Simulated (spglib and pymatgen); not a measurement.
Simulated powder pattern, Cu Kα1, λ = 1.54056 Å (kinematic, ideal powder, no thermal factors, no anomalous dispersion; the 14 strongest lines at most, above 1 %, up to 2θ = 90°):

```tsv
2θ (°)	I/Imax (%)
11.17	20
23.28	37
25.84	70
26.20	28
26.59	100
26.93	54
27.32	21
28.07	24
28.60	55
29.21	28
29.85	39
32.32	32
35.42	43
36.38	27
```

Q: To which candidate does the pattern belong?
A. RbBa2I5, P2₁/c (No. 14), a = 10.5132 Å, b = 9.3610 Å, c = 14.9808 Å, α = γ = 90.00°, β = 90.05°
B. La2Rh2I, P6₃/mmc (No. 194), a = b = 4.3219 Å, c = 17.7199 Å, α = β = 90.00°, γ = 120.00°
C. Rb2LaI5, Pnma (No. 62), a = 14.8206 Å, b = 10.1285 Å, c = 9.3659 Å, α = β = γ = 90.00°
D. Rb3ScI6, Fm-3m (No. 225), a = b = c = 12.7283 Å, α = β = γ = 90.00°

A: C, Rb2LaI5, Pnma (No. 62), a = 14.8206 Å, b = 10.1285 Å, c = 9.3659 Å, α = β = γ = 90.00°

Other candidates: Rb3ScI6, DFT-relaxed, Materials Project mp-1114154; RbBa2I5, DFT-relaxed, Materials Project mp-1209423; La2Rh2I, DFT-relaxed, Materials Project mp-1206875.

The structure is the DFT-relaxed one (GGA, GGA+U or r2SCAN) of Materials Project entry mp-1209667. By spglib and pymatgen, symprec 0.01 Å.
